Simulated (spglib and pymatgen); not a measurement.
Space group Pnma (No. 62); a = 9.9584 Å, b = 5.8220 Å, c = 4.7674 Å, α = β = γ = 90.00°

| atom | site | symmetry | x | y | z |
|---|---|---|---|---|---|
| Co | 4c | .m. | 0.2192 | 0.2500 | 0.5557 |
| P | 4c | .m. | 0.4046 | 0.2500 | 0.0872 |
| O | 4c | .m. | 0.0536 | 0.2500 | 0.3352 |
| O | 4c | .m. | 0.1151 | 0.7500 | 0.2693 |
| O | 8d | 1 | 0.3287 | 0.0435 | 0.2348 |

Task: Generate every atomic position in the conventional cell.

Result: 24 atoms, in fractional coordinates:

```
atom       x       y       z
----  ------  ------  ------
Co    0.2192  0.2500  0.5557
Co    0.2808  0.7500  0.0557
Co    0.7192  0.2500  0.9443
Co    0.7808  0.7500  0.4443
P     0.0954  0.7500  0.5872
P     0.4046  0.2500  0.0872
P     0.5954  0.7500  0.9128
P     0.9046  0.2500  0.4128
O     0.0536  0.2500  0.3352
O     0.4464  0.7500  0.8352
O     0.5536  0.2500  0.1648
O     0.9464  0.7500  0.6648
O     0.1151  0.7500  0.2693
O     0.3849  0.2500  0.7693
O     0.6151  0.7500  0.2307
O     0.8849  0.2500  0.7307
O     0.1713  0.5435  0.7348
O     0.1713  0.9565  0.7348
O     0.3287  0.0435  0.2348
O     0.3287  0.4565  0.2348
O     0.6713  0.5435  0.7652
O     0.6713  0.9565  0.7652
O     0.8287  0.0435  0.2652
O     0.8287  0.4565  0.2652
```

The structure is the DFT-relaxed one (GGA, GGA+U or r2SCAN) of Materials Project entry mp-504098. By spglib and pymatgen, symprec 0.01 Å.
